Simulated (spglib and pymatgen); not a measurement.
Space group P4₂/mnm (No. 136); a = b = 10.2244 Å, c = 5.3030 Å, α = β = γ = 90.00°

```tsv
atom	site	symmetry	x	y	z
Ta	8i	m..	0.1282	0.5345	0.0000
Ta	8i	m..	0.0676	0.2607	0.0000
Ta	8j	..m	0.3188	0.3188	0.2493
Ta	4g	m.2m	0.1050	0.1050	0.5000
Ta	2a	m.mm	0.0000	0.0000	0.0000
```

Question: Compute the powder pattern for Ag Kα radiation (λ = 0.560885 Å).

Answer: Simulated powder pattern, Ag Kα, λ = 0.560885 Å (kinematic, ideal powder, no thermal factors, no anomalous dispersion; the 30 strongest lines at most, above 1 %, up to 2θ = 30°):

```csv
2θ (°),I/Imax (%),hkl
12.14,19,(002)
12.99,74,(410)
13.37,36,(330)
13.69,31,(202)
14.05,65,(212)
14.34,100,(411)
14.69,48,(331)
15.07,9.9,(222)
15.72,11,(312)
20.93,7.7,(522)
22.11,25,(532)
22.37,8.8,(550)
22.47,29,(413)
22.56,13,(602)
22.69,14,(333)
22.79,7.5,(612)
23.04,22,(720)
23.19,9.6,(551)+(711)
23.45,6.5,(622)
23.66,5.7,(542)
23.84,13,(721)
24.42,15,(004)+(513)
26.14,14,(820)
26.86,7.3,(821)
26.92,5.6,(660)
27.76,18,(414)
27.94,9.0,(334)
28.20,8.0,(802)
28.38,16,(742)+(812)
29.55,6.6,(723)
```

Structure: Materials Project mp-569794, relaxed with DFT. Worked out with spglib and pymatgen to 0.01 Å.
